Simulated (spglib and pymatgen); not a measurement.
Space group Pa-3 (No. 205); a = 6.770 Å, b = 6.770 Å, c = 6.770 Å, α = 90.00°, β = 90.00°, γ = 90.00°

```json
[
 {"atom": "Bi", "site": "8c", "symmetry": ".3.", "x": "0.3708", "y": "0.3708", "z": "0.3708"},
 {"atom": "Pt", "site": "4a", "symmetry": ".-3.", "x": "0.0000", "y": "0.0000", "z": "0.0000"}
]
```

Task: Generate every atomic position in the conventional cell.

Result: 12 atoms, in fractional coordinates:

| atom | x | y | z |
|---|---|---|---|
| Bi | 0.1292 | 0.6292 | 0.8708 |
| Bi | 0.1292 | 0.8708 | 0.3708 |
| Bi | 0.3708 | 0.1292 | 0.8708 |
| Bi | 0.3708 | 0.3708 | 0.3708 |
| Bi | 0.6292 | 0.6292 | 0.6292 |
| Bi | 0.6292 | 0.8708 | 0.1292 |
| Bi | 0.8708 | 0.1292 | 0.6292 |
| Bi | 0.8708 | 0.3708 | 0.1292 |
| Pt | 0.0000 | 0.0000 | 0.0000 |
| Pt | 0.0000 | 0.5000 | 0.5000 |
| Pt | 0.5000 | 0.0000 | 0.5000 |
| Pt | 0.5000 | 0.5000 | 0.0000 |

The structure is the DFT-relaxed one (GGA, GGA+U or r2SCAN) of Materials Project entry mp-22864. By spglib and pymatgen, symprec 0.01 Å.
